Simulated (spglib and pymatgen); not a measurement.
# Ho2VPO8: a form to analyse

Ho$_{2}$VPO$_{8}$: tetragonal, a = 7.0830 Å, b = 7.0830 Å, c = 6.1776 Å, α = 90.00°, β = 90.00°, γ = 90.00°.

Compute d for (320) and (122) and their interplanar angle.

d(320) = 1.964 Å, d(122) = 2.211 Å, angle between normals 52.7°; both lie in the zone [2 -3 2].

Give the spacings of the planes (031) and (3 3 -1) and the angle between them.

d(031) = 2.205 Å, d(3 3 -1) = 1.612 Å, angle between normals 57.0°; both lie in the zone [-2 1 -3].

Give the spacings of the planes (312) and (3 3 -2) and the angle between them.

d(312) = 1.813 Å, d(3 3 -2) = 1.469 Å, angle between normals 69.0°; both lie in the zone [-4 6 3].

Structure: Materials Project mp-1223991, relaxed with DFT. Worked out with spglib and pymatgen to 0.01 Å.
